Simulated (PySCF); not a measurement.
Gas-phase reaction: 3 C3H4 (cyclic) + CH2NH → CH3CN + 4 C2H3 (vinyl)

Method: PySCF energies (xtb for GFN2) plus ideal-gas RRHO corrections (1 bar). † marks an energy on the PBE0/def2-TZVP geometry and frequencies; other levels use their own. Open shells (unrestricted): C2H3 (vinyl) (multiplicity 2); the rest are closed-shell singlets. GFN2 has no spin-polarisation term. CH2NH: computed as isolated molecules; such fragments, hydroxides, amides, oligomers or adducts are transient or little studied in the gas. The harmonic model lacks anharmonicity and excited electronic states, which grow with temperature; levels with a mode under 35 cm⁻¹ are left out.

ΔH° and ΔS° at 298 K: GFN2-xTB 593 kJ, 223 J/K; PBE/def2-SVP 379 kJ, 224 J/K; PBE/def2-TZVP† 339 kJ, 222 J/K; PBE0/def2-QZVP† 336 kJ, 222 J/K; PBE0/def2-SVP† 368 kJ, 222 J/K.

Question: With the heat capacities included, give log10 K (1 bar) at 500, 600, 1000, 1400, 2500 K from GFN2-xTB, PBE/def2-SVP, PBE/def2-TZVP†, PBE0/def2-QZVP†, PBE0/def2-SVP†.

Answer: 
```csv
T (K),GFN2-xTB,PBE/def2-SVP,PBE/def2-TZVP†,PBE0/def2-QZVP†,PBE0/def2-SVP†
500,-50.1,-27.8,-23.6,-23.3,-26.7
600,-39.7,-21.1,-17.6,-17.3,-20.2
1000,-18.8,-7.7,-5.6,-5.4,-7.2
1400,-9.9,-1.9,-0.5,-0.4,-1.6
2500,-0.2,4.2,5.0,5.1,4.4
```
